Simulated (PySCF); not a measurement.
SbH2F, SMILES [F][SbH2].

The structure is a stationary point at PBE0-D3(BJ)/def2-TZVP. The def2 effective core potentials stand for the cores of Sb; spin–orbit coupling is left out.

Vertical ionisation energy (IE) and electron affinity (EA) in eV. Rows of orbital energies are one-electron estimates. Where ΔSCF, EOM or ADC give a negative EA the extra electron is unbound and the value depends on the basis.

```csv
level,IE,EA
"−ε(HOMO), −ε(LUMO), HF/def2-TZVPD (PySCF)",10.40,-1.11
"−ε(HOMO), −ε(LUMO), CAM-B3LYP/def2-TZVPD (PySCF)",…,…
```

Q: Complete the blanks. (An estimate is asked for; the answer gives what the named calculation found.)

A: 
- −ε(HOMO), −ε(LUMO), CAM-B3LYP/def2-TZVPD (PySCF), IE: 9.20
- −ε(HOMO), −ε(LUMO), CAM-B3LYP/def2-TZVPD (PySCF), EA: 0.76
